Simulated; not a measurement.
## Si2MoN4 (monolayer): the gap under strain at three levels

Wanted: gap changes of Si2MoN4 (monolayer) under several strains (per length; ions relaxed at each).

Main program and level: unnamed code; a semilocal functional, HSE06 and G0W0, plane waves, PAW.

## (1) The structure

The cell holds 7 atoms: 1 Mo, 4 N and 2 Si. Cell: a = 2.909 Å, b = 2.909 Å, c = 41.100 Å, α = 90.0°, β = 90.0°, γ = 120.0°. It derives from Mo1N4Si2. Vacuum lies along c.

Coordinates:

```cif
data_structure
_symmetry_space_group_name_H-M 'P 1'
_symmetry_Int_Tables_number 1
_cell_length_a 2.9095
_cell_length_b 2.9095
_cell_length_c 41.1000
_cell_angle_alpha 90.000
_cell_angle_beta 90.000
_cell_angle_gamma 120.000
_cell_volume 301.30
loop_
_atom_site_label
_atom_site_type_symbol
_atom_site_fract_x
_atom_site_fract_y
_atom_site_fract_z
_atom_site_occupancy
Mo1 Mo 0.00000 0.00000 0.50000 1
N2 N 0.33333 0.66667 0.53391 1
N3 N 0.33333 0.66667 0.46609 1
Si4 Si 0.33333 0.66667 0.57569 1
Si5 Si 0.33333 0.66667 0.42431 1
N6 N 0.66667 0.33333 0.58439 1
N7 N 0.66667 0.33333 0.41561 1
```

The start is a generated structure, not a measured one. The Coulomb interaction is cut off across the vacuum.

## (2) Unstrained: relaxing the ions

A relaxation at this level of theory: leftover forces would pass straight into the levels.

This step: DFT, PBE, plane waves, PAW; PAW set soft_1.

Contents of input.yaml:

```yaml
crystal:
  lattice:
    - [2.9094724, 0.0, 0.0]
    - [-1.4547362, 2.51967701, 0.0]
    - [0.0, 0.0, 41.1]
  atoms:
    - { symbol: Mo, position: [0.0, 0.0, 0.5] }
    - { symbol: "N", position: [0.3333333333, 0.6666666667, 0.5339088467] }
    - { symbol: "N", position: [0.3333333333, 0.6666666667, 0.4660911533] }
    - { symbol: Si, position: [0.3333333333, 0.6666666667, 0.5756947348] }
    - { symbol: Si, position: [0.3333333333, 0.6666666667, 0.4243052652] }
    - { symbol: "N", position: [0.6666666667, 0.3333333333, 0.5843923497] }
    - { symbol: "N", position: [0.6666666667, 0.3333333333, 0.4156076503] }
  periodic: [true, true, false]
kpoints:
  mp_grid: { grid: [9, 9, 1] }
hamiltonian:
  xc: pbe
  pseudopotentials: { kind: paw, paw: { folder: soft_1 } }
scf:
  occupations: { method: fermi_dirac, width: 0.02 }
relax:
  f_tol: 0.01
  max_steps: 100
  cell: {}
```

On the command line:

```
$ dft run input.yaml --threads 2 --pin off --max-ram 92160MiB --backend cuda --events-out ev --progress --plain --runs-dir out --devices 1 --max-vram 13GiB
```

Numbers of over 12 decimals in the logs are rounded to 6 here.

Output:

```text
GPUs: using 1 of 1 available (devices: 1).
Engine: dft, x86_64-unknown-linux-gnu
Pseudopotentials: kind: paw
Pseudopotential: Mo, paw, valence charge 14, recommended cutoff 420 eV (normal), soft_1/Mo.paw
Pseudopotential: N, paw, valence charge 5, recommended cutoff 420 eV (normal), soft_1/N.paw
Pseudopotential: Si, paw, valence charge 4, recommended cutoff 420 eV (normal), soft_1/Si.paw
Functional definition: PBE
  parameter kappa = 0.804
  parameter beta = 0.066725
  exchange = pbe_x(kappa = kappa, mu = beta*pi^2/3)
  correlation = pbe_c(beta = beta)
device memory: the entry about to start is reckoned to put 1.9 GiB on a device that reports 33.1 GiB free (of which the cap on the GPU budget leaves the run 13.0 GiB)
GPU FFT provider: cuFFT
GPU libraries: cuBLAS 13.8.2, cuFFT 12.4.0, cuSOLVER 12.3.4
Crystal: 7 atoms, lattice volume = 301.301 Å³
Basis set: ecut = 420 eV, 5861 PW (Γ), exchange–correlation on 40×40×576 points (8 copies of the dense FFT grid, shifted against one another)
Bands: 28, of which v1, the nominal top of the filled ones, is band 21 counted from 1 (20 counted from 0)
Symmetry: 12 space group operations
Space group: P-6m2 (ITA 187), of the structure as read, at distance tolerance 6.7e-5 Å
k-points: 12 of 81 (time reversal used)
Non-local potential: Mo, projectors of the file, l = 0: 3, l = 1: 2, l = 2: 2, l = 3: 1
Non-local potential: N, projectors of the file, l = 0: 2, l = 1: 2, l = 2: 1
Non-local potential: Si, projectors of the file, l = 0: 2, l = 1: 2, l = 2: 1
PAW form: soft (Blöchl's): semilocal exchange-correlation on the pseudo side does not see the compensation charge
PAW one-centre angular grid: Mo, 590 points (default); XC on 64 Gauss nodes
PAW one-centre angular grid: N, 110 points (default); XC on 64 Gauss nodes
PAW one-centre angular grid: Si, 110 points (default); XC on 64 Gauss nodes
Initial density: superposition of atomic densities (neutral atoms: chi_scale 0, normalization atom)
Initial wavefunctions: pseudopotential atomic-orbital guess
GPU buffer pool allocated for 115200 grid points (all kernels)
GPU transforms: local potential and band sums: pruned to the plane-wave sphere, on 20×20×288
Functional: x = pbe(κ = 0.804, μ = 0.219515), c = pbe(β = 0.066725)
SCF iter   1: F=—  HF=-7780.096168 eV  |F-HF|=—  |Δ(HF+E_count)|=         —  Δρ=1.06e-1  dr2=4.32e1  ethr=3.10e-3  ⟨swp⟩=18.8  Hψ=3341  notcnv=0
preconditioner: auto → Resta (q_TF=auto, 1.965 Å⁻¹)  ε∞=1.9  [insulator: Δε(μ)=1.364 eV  Ē_g=13.514 eV  σ=0.020 eV  W_gap=1.00  n_scr=24 (ndim 8)  ℏωp=12.5 eV  f_vac=0.733  D(μ)=0.00/eV (n_scr^D=0)  ε∞_Penn≈1.9  vacuum switching on, ρ_ref=1.3e-2 e/Å³]
[...]
SCF converged after 7 iterations
Free energy (F): -7770.126352 eV
Harris-Foulkes:  -7770.126352 eV  (|F-HF|=8.82e-11)
Internal energy: -7770.126352 eV  (E = F + TS)
E sigma→0 (E₀):  -7770.126352 eV
Fermi energy:    -4.494354 eV
--- Per-component energies (eV) ---
  E_band       = -812.085841
  E_kinetic    = 1034.361890
  E_local      = -168488.439576  (includes V_loc(G=0)·N_el)
  E_nonlocal   = 327.765684
  E_hartree    = 83589.869615
  E_xc         = -531.049096
  E_vxc        = -622.204885  (∫ρ·V_xc dr)
  E_paw        = -4746.888035  (= ΣΔE_a)
  E_vpaw       = -243.311726  (= ΣTr[D̂ρ^β])
  E_aug_tail   = 0.003654  (compensation charges beyond the density's cutoff)
  E_ewald      = 81044.249512
  E_smearing   = -0.000000  (= −TS)
  E_closure    = -0.000000  (closes the sum)
  Σ components = -7770.126352   (vs F -7770.126352, Δ=0.00e0)
--- Forces (eV/Å), atoms counted from 1 ---
  atom   1  Mo    -0.00000000    -0.00000000     0.00000000
  atom   2  N      0.00000000    -0.00000000     0.00004570
  atom   3  N     -0.00000000    -0.00000000    -0.00004570
  atom   4  Si     0.00000000    -0.00000000     0.00027032
  atom   5  Si     0.00000000    -0.00000000    -0.00027032
  atom   6  N     -0.00000000     0.00000000    -0.00029723
  atom   7  N     -0.00000000     0.00000000     0.00029723
  max |Σ_I F_I| component: 2.59e-16 eV/Å
--- 2D stress c σ (N/m, compression-positive) ---
       -0.002631       0.000000       0.000000
        0.000000      -0.002631       0.000000
        0.000000       0.000000      -0.000000
  P = ½ c Tr σ = -0.0026 N/m
--- Band table (eV; the first three rows and the last of 12) ---
  k-point 0: bands = [... 17 lower, -7.8898, -7.8898, -7.6610, -5.3513, -2.5697, -2.5697, -2.2521, -2.2521, ... 3 higher]
  k-point 1: bands = [... 17 lower, -8.1417, -8.1174, -7.4664, -5.5932, -2.7482, -2.6103, -2.3376, -1.9377, ... 3 higher]
  k-point 2: bands = [... 17 lower, -8.5493, -8.4596, -7.5847, -6.2907, -2.6646, -2.6560, -2.0647, -1.2688, ... 3 higher]
  k-point 11: bands = [... 17 lower, -8.3199, -7.9230, -7.5548, -5.6702, -3.6235, -1.3464, -0.4411, -0.4225, ... 3 higher]
  ° read free of the cell's end (the report's vacuum.weakly_bound_levels)
--- Relaxed structure (6 steps of the walk, 6 accepted, 1 SCFs on fresh bases) ---
  F+E_penalty+E_count = -7770.12635229 eV   max|allowed force component| = 2.972e-4 eV/Å   (the final SCF, on the basis selected at the relaxed cell)
  cell:  # Å, volume = 301.3036 Å³
    - [2.909483, 0, 0]
    - [-1.454742, 2.519687, 0]
    - [0, 0, 41.1]
  atoms:
    - { symbol: Mo, position: [-4.758098676895717e-17, -5.2867763078234667e-17, 0.500000] }
    - { symbol: N, position: [0.333333, 0.666667, 0.530320] }
    - { symbol: N, position: [0.333333, 0.666667, 0.469680] }
    - { symbol: Si, position: [0.333333, 0.666667, 0.572844] }
    - { symbol: Si, position: [0.333333, 0.666667, 0.427156] }
    - { symbol: N, position: [0.666667, 0.333333, 0.585203] }
    - { symbol: N, position: [0.666667, 0.333333, 0.414797] }
```

It took 13 s on 1 × NVIDIA H100 80GB HBM3 (shared by 6 runs) with 2 threads of AMD EPYC 7R13 (Zen 3), shared host; peak memory 0.98 GiB; 11 s of CPU time.

Relaxation path:

| step | energy less that of the first step (eV) | largest force component (eV/Å) |
| --- | --- | --- |
| 1 | 0.0000 | 3.8937 |
| 2 | -0.7481 | 1.0512 |
| 3 | -0.8726 | 0.3866 |
| 4 | -0.8827 | 0.0460 |
| 5 | -0.8827 | 0.0069 |
| 6 | -0.8827 | 0.0003 |
| 7* | -0.8827 | 0.0003 |

Relaxation steps marked * repeat the geometry before them on a plane-wave basis chosen anew for their cell, so energy and pressure can jump there.

Forces are held to the 12 operations that the run works with; a distortion that breaks them can't arise in this run.

The atoms that moved most (Å):

| atom | dx | dy | dz | length |
| --- | --- | --- | --- | --- |
| N2 | 0.000 | 0.000 | -0.147 | 0.147 |
| N3 | 0.000 | 0.000 | 0.147 | 0.147 |
| Si4 | 0.000 | 0.000 | -0.117 | 0.117 |
| Si5 | 0.000 | 0.000 | 0.117 | 0.117 |
| N7 | 0.000 | 0.000 | -0.033 | 0.033 |
| N6 | 0.000 | 0.000 | 0.033 | 0.033 |

The relaxed structure:

```xyz
7
Lattice="2.9095 0.0000 0.0000 -1.4547 2.5197 0.0000 0.0000 0.0000 41.1000" Properties=species:S:1:pos:R:3
Mo    0.0000    0.0000   20.5500
N     0.0000    1.6798   21.7962
N     0.0000    1.6798   19.3038
Si    0.0000    1.6798   23.5439
Si    0.0000    1.6798   17.5561
N     1.4547    0.8399   24.0518
N     1.4547    0.8399   17.0482
```

## (3) Unstrained: relaxing the ions

The cell differs from the one that the last finished run ended in (c 41.100 → 37.200 Å).

Contents of input.yaml:

```yaml
crystal:
  lattice:
    - [2.9094834953, 0.0, 0.0]
    - [-1.4547417477, 2.5196866188, 0.0]
    - [0.0, 0.0, 37.2]
  atoms:
    - { symbol: Mo, position: [0.0, 0.0, 0.5] }
    - { symbol: "N", position: [0.3333333333, 0.6666666667, 0.5334989324] }
    - { symbol: "N", position: [0.3333333333, 0.6666666667, 0.4665010676] }
    - { symbol: Si, position: [0.3333333333, 0.6666666667, 0.580480695] }
    - { symbol: Si, position: [0.3333333333, 0.6666666667, 0.419519305] }
    - { symbol: "N", position: [0.6666666667, 0.3333333333, 0.5941355079] }
    - { symbol: "N", position: [0.6666666667, 0.3333333333, 0.4058644921] }
  periodic: [true, true, false]
kpoints:
  mp_grid: { grid: [6, 6, 1] }
hamiltonian:
  xc: pbe
  pseudopotentials: { kind: paw, paw: { folder: soft_1 } }
scf:
  occupations: { method: fermi_dirac, width: 0.02 }
relax:
  f_tol: 0.01
```

Output:

```text
GPUs: using 1 of 1 available (devices: 1).
[...]
GPU FFT provider: cuFFT
GPU libraries: cuBLAS 13.8.2, cuFFT 12.4.0, cuSOLVER 12.3.4
Crystal: 7 atoms, lattice volume = 272.713 Å³
Basis set: ecut = 420 eV, 5309 PW (Γ), exchange–correlation on 40×40×500 points (8 copies of the dense FFT grid, shifted against one another)
Bands: 28, of which v1, the nominal top of the filled ones, is band 21 counted from 1 (20 counted from 0)
Symmetry: 12 space group operations
[...]
k-points: 7 of 36 (time reversal used)
[...]
GPU buffer pool allocated for 100000 grid points (all kernels)
[...]
SCF iter   1: F=—  HF=-7779.864554 eV  |F-HF|=—  |Δ(HF+E_count)|=         —  Δρ=1.06e-1  dr2=3.67e1  ethr=3.10e-3  ⟨swp⟩=15.6  Hψ=1803  notcnv=0
[...]
SCF iter  10: F=-7770.124811 eV  HF=-7770.124811 eV  |F-HF|=3.42e-7  |Δ(HF+E_count)|=   1.07e-5  Δρ=1.47e-5  dr2=5.65e-7  ethr=5.95e-9  ⟨swp⟩=6.3  Hψ=1215  notcnv=0
SCF 1 converged in 10 iterations: F = -7770.124811 eV  dr2 = 5.65e-7
[...]
relax step   1: F+E_penalty+E_count = -7770.12481080 eV  Δ(F+E_penalty+E_count) = +0.000e0 eV  max|allowed force component| = 6.167e-3 eV/Å  Δτ_max = 0.0000 Å  (10 SCF iters, dr2 threshold 2.50e-6 eV, accepted)
[...]
GPU FFT provider: cuFFT
GPU libraries: cuBLAS 13.8.2, cuFFT 12.4.0, cuSOLVER 12.3.4
[...]
GPU buffer pool allocated for 100000 grid points (all kernels)
[...]
SCF 2 converged in 3 iterations: F = -7770.124811 eV  dr2 = 2.05e-8
relax step   2: F+E_penalty+E_count = -7770.12481109 eV  Δ(F+E_penalty+E_count) = -2.839e-7 eV  max|allowed force component| = 6.511e-3 eV/Å  Δτ_max = 0.0000 Å  (3 SCF iters, accepted)
SCF converged after 3 iterations
Free energy (F): -7770.124811 eV
[...]
Internal energy: -7770.124811 eV  (E = F + TS)
E sigma→0 (E₀):  -7770.124811 eV
Fermi energy:    -4.497045 eV
[...]
--- Forces (eV/Å), atoms counted from 1 ---
  atom   1  Mo    -0.00000000     0.00000000     0.00000000
  atom   2  N     -0.00000000     0.00000000    -0.00104354
  atom   3  N     -0.00000000     0.00000000     0.00104354
  atom   4  Si    -0.00000000     0.00000000     0.00499929
  atom   5  Si    -0.00000000     0.00000000    -0.00499929
  atom   6  N      0.00000000     0.00000000    -0.00651120
  atom   7  N      0.00000000     0.00000000     0.00651120
  max |Σ_I F_I| component: 2.59e-16 eV/Å
--- Relaxed structure (2 steps of the walk, 2 accepted, 0 SCFs on fresh bases) ---
  F+E_penalty+E_count = -7770.12481109 eV   max|allowed force component| = 6.511e-3 eV/Å
  cell:  # Å, volume = 272.7127 Å³
    - [2.909483, 2.8867450042718706e-11, 0.0]
    - [-1.454742, 2.519687, 0.0]
    - [0.0, 0.0, 37.2]
  atoms:
    - { symbol: Mo, position: [-4.758098676895717e-17, -5.286776307823466e-17, 0.5] }
    - { symbol: N, position: [0.333333, 0.666667, 0.5334989324] }
    - { symbol: N, position: [0.333333, 0.666667, 0.466501] }
    - { symbol: Si, position: [0.333333, 0.666667, 0.580480695] }
    - { symbol: Si, position: [0.333333, 0.666667, 0.419519305] }
    - { symbol: N, position: [0.666667, 0.333333, 0.5941355079] }
    - { symbol: N, position: [0.666667, 0.333333, 0.4058644921] }
```

It took 5.5 s on 1 × NVIDIA H100 80GB HBM3 (shared by 6 runs) with 2 threads; peak memory 0.95 GiB; 5.6 s of CPU time.

No atom moved by 0.005 Å in the relaxation.

## (4) Unstrained: PBE

input.yaml, as its differences from that of step 3:

```diff
@@ -15,3 +15,6 @@
 kpoints:
-  mp_grid: { grid: [6, 6, 1] }
+  mp_grid: { grid: [9, 9, 1] }
+  band_path:
+    path: [[0.0, 0.0, 0.0], [0.5, 0.0, 0.0], [0.3333333333, 0.3333333333, 0.0]]
+    npoints: 1
 hamiltonian:
@@ -21,3 +24,6 @@
   occupations: { method: fermi_dirac, width: 0.02 }
-relax:
-  f_tol: 0.01
+  n_extra_bands: 6
+output:
+  eigenvalues: true
+  forces: true
+  stress: true
```

Output:

```text
[...]
GPUs: using 1 of 1 available (devices: 1).
[...]
GPU FFT provider: cuFFT
GPU libraries: cuBLAS 13.8.2, cuFFT 12.4.0, cuSOLVER 12.3.4
Crystal: 7 atoms, lattice volume = 272.713 Å³
Basis set: ecut = 420 eV, 5309 PW (Γ), exchange–correlation on 40×40×500 points (8 copies of the dense FFT grid, shifted against one another)
Bands: 27, of which v1, the nominal top of the filled ones, is band 21 counted from 1 (20 counted from 0)
Symmetry: 12 space group operations
[...]
k-points: 12 of 81 (time reversal used)
[...]
GPU buffer pool allocated for 100000 grid points (all kernels)
[...]
SCF iter   1: F=—  HF=-7779.866352 eV  |F-HF|=—  |Δ(HF+E_count)|=         —  Δρ=1.06e-1  dr2=3.68e1  ethr=3.10e-3  ⟨swp⟩=15.7  Hψ=2981  notcnv=0
[...]
SCF iter  12: F=-7770.126332 eV  HF=-7770.126332 eV  |F-HF|=3.55e-8  |Δ(HF+E_count)|=   3.76e-8  Δρ=2.84e-6  dr2=4.38e-8  ethr=2.38e-10  ⟨swp⟩=21.1  Hψ=2496  notcnv=0
SCF 1 converged in 12 iterations: F = -7770.126332 eV  dr2 = 4.38e-8
[...]
NSCF: frozen V_eff on 3 k-points
SCF converged after 12 iterations
Free energy (F): -7770.126332 eV
[...]
Internal energy: -7770.126332 eV  (E = F + TS)
E sigma→0 (E₀):  -7770.126332 eV
Fermi energy:    -4.494540 eV
[...]
--- Forces (eV/Å), atoms counted from 1 ---
  atom   1  Mo    -0.00000000     0.00000000     0.00000000
  atom   2  N     -0.00000000     0.00000000    -0.00025547
  atom   3  N     -0.00000000     0.00000000     0.00025547
  atom   4  Si    -0.00000000     0.00000000     0.00048070
  atom   5  Si    -0.00000000     0.00000000    -0.00048070
  atom   6  N      0.00000000    -0.00000000    -0.00036732
  atom   7  N      0.00000000    -0.00000000     0.00036732
  max |Σ_I F_I| component: 1.67e-16 eV/Å
--- 2D stress c σ (N/m, compression-positive) ---
       -0.002589      -0.000000       0.000000
       -0.000000      -0.002589       0.000000
        0.000000       0.000000       0.000000
  P = ½ c Tr σ = -0.0026 N/m
--- Band table (eV; the first three rows and the last of 12) ---
  k-point 0: bands = [... 17 lower, -7.8900, -7.8900, -7.6612, -5.3515, -2.5698, -2.5698, -2.2523, -2.2523, ... 2 higher]
  k-point 1: bands = [... 17 lower, -8.1418, -8.1176, -7.4666, -5.5933, -2.7483, -2.6105, -2.3378, -1.9379, ... 2 higher]
  k-point 2: bands = [... 17 lower, -8.5494, -8.4598, -7.5848, -6.2909, -2.6648, -2.6561, -2.0649, -1.2690, ... 2 higher]
  k-point 11: bands = [... 17 lower, -8.3200, -7.9230, -7.5548, -5.6704, -3.6237, -1.3466, -0.4413, -0.4226, ... 2 higher]
```

The job ended after 4.7 s (1 × NVIDIA H100 80GB HBM3 (shared by 6 runs) with 2 threads; peak memory 0.95 GiB).

In the SCF lines HF is the Harris–Foulkes energy and dr2 the Hartree energy of the density residual, in eV; the loop may stop once dr2 is under the threshold and the program's other checks hold. Hψ counts applications of the Hamiltonian.

Numbers from this step:

```yaml
gap: 1.728 eV
valence_top_at: Γ
conduction_bottom_at: K
least_direct_gap: 2.047 eV
cell_height: 37.2 Å
thickness_between_outer_atoms: 7.004 Å
ionisation_potential_top_face: 5.352 eV
electron_affinity_top_face: 3.624 eV
```

The gap is indirect, with the least direct gap 0.32 eV higher.

## (5) Unstrained: G0W0

Now the one-shot GW correction: screening in the RPA, then the self-energy of the levels asked for. This step takes PAW set soft_1 files.

This step: G0W0 on PBE, plane waves, PAW; PAW set soft_1.

input.yaml, the sections that differ from step 4:

```yaml
kpoints:
  mp_grid: { grid: [9, 9, 1] }
scf:
  occupations: { method: fixed }
gw:
  n_empty_bands: 362
  ecut_chi: 70.0
  qp_bands: [v2, c2]
  qp_kpoints: band_edges
  screening: { model: contour_deformation }
# crystal, hamiltonian: as in step 4
# output: removed
```

Output:

```text
GPUs: using 1 of 1 available (devices: 1).
[...]
GPU FFT provider: cuFFT
GPU libraries: cuBLAS 13.8.2, cuFFT 12.4.0, cuSOLVER 12.3.4
Crystal: 7 atoms, lattice volume = 272.713 Å³
Basis set: ecut = 420 eV, 5309 PW (Γ)
Bands: 28, of which v1, the nominal top of the filled ones, is band 21 counted from 1 (20 counted from 0)
Symmetry: 12 space group operations
[...]
k-points: 12 of 81 (time reversal used)
[...]
GPU buffer pool allocated for 100000 grid points (all kernels)
[...]
SCF iter   1: F=—  HF=-7779.865610 eV  |F-HF|=—  |Δ(HF+E_count)|=         —  Δρ=1.06e-1  dr2=3.69e1  ethr=3.10e-3  ⟨swp⟩=8.2  Hψ=2263  notcnv=0  defer=57
[...]
SCF iter  11: F=-7770.126262 eV  HF=-7770.126262 eV  |F-HF|=3.22e-8  |Δ(HF+E_count)|=   1.53e-6  Δρ=5.09e-6  dr2=6.31e-8  ethr=2.38e-10  ⟨swp⟩=22.9  Hψ=3061  notcnv=0
SCF 1 converged in 11 iterations: F = -7770.126262 eV  dr2 = 6.31e-8
[...]
0    20     -7.6610   -21.0748     3.4669   -17.2326  0.7555    -8.0391    -8.0363  root
     0    21     -5.3513   -20.9149     1.1749   -19.8493  0.7552    -5.2421    -5.2419  root
     0    22     -2.5695   -15.2056    -3.8994   -20.1761  0.7461    -1.4695    -1.4983  root
     0    23     -2.5695   -15.2056    -3.8994   -20.1761  0.7461    -1.4695    -1.4983  root
     1    20     -7.4664   -21.5586     3.4219   -17.8844  0.7548    -7.7199    -7.7186  root
     1    21     -5.5931   -21.0188     1.3642   -19.7409  0.7525    -5.5069    -5.5067  root
     1    22     -2.7480   -14.4682    -3.8541   -19.3451  0.7561    -1.7011    -1.7252  root
     1    23     -2.6101   -15.3220    -3.9283   -20.3183  0.7464    -1.5138    -1.5421  root
[...]
11    20     -7.5546   -20.9686     3.2591   -17.1795  0.7539    -8.0906    -8.0846  root
    11    21     -5.6700   -20.7693     0.9654   -19.9673  0.7565    -5.5070    -5.5066  root
    11    22     -3.6234   -17.3184    -3.2200   -21.5233  0.7509    -2.6201    -2.6385  root
    11    23     -1.3463   -16.0625    -5.1246   -22.2426  0.7249    -0.2481    -0.2909  root
[key lines of the parts left out:]
SCF converged after 11 iterations
Free energy (F): -7770.126262 eV
Fermi energy:    -5.351264 eV
```

Elapsed: 42 s, on 1 × NVIDIA H100 80GB HBM3 (shared by 6 runs) with 2 threads; peak memory 1.8 GiB.

This step gave:

```
bands summed                                 : 383
plane waves in the screening matrix          : 297
q-points in the mesh                         : 81
G0W0 gap on the mesh                         : 2.603 eV
k of the valence top                         : 0, 0, 0
k of the conduction bottom                   : 0.3333, 0.3333, 0
starting gap on the mesh                     : 1.728 eV
Z at the valence top                         : 0.7552
Z at the conduction bottom                   : 0.7509
least direct G0W0 gap on the computed points : 2.868 eV
```

The gap on the mesh goes from 1.73 eV to 2.60 eV, a correction of +0.88 eV. Between the two edge states, bare exchange in place of the xc potential would open the gap by 5.27 eV, and correlation takes back 4.39 eV.

(Continued in part 2 of 5.)

[Paths, hosts, dates, memory and timing lines, banners, echoed tables and standing remarks are left out of the program output.]

[Logs are printed without paths, hosts, clocks, repeated set-up lines and the standing remarks that a program may print on its own settings, such as how far it seeks lower states.]

[Runs of the session that timed out or met a known fault of the program may be left out.]

[Cells called generated may have been cut or substituted from an entry of the Crystallography Open Database or the Materials Project.]

[Hosts, paths, dates, database ids (printed as entryN), source tags and the programs' standing remarks are cut or masked in the printed files.]
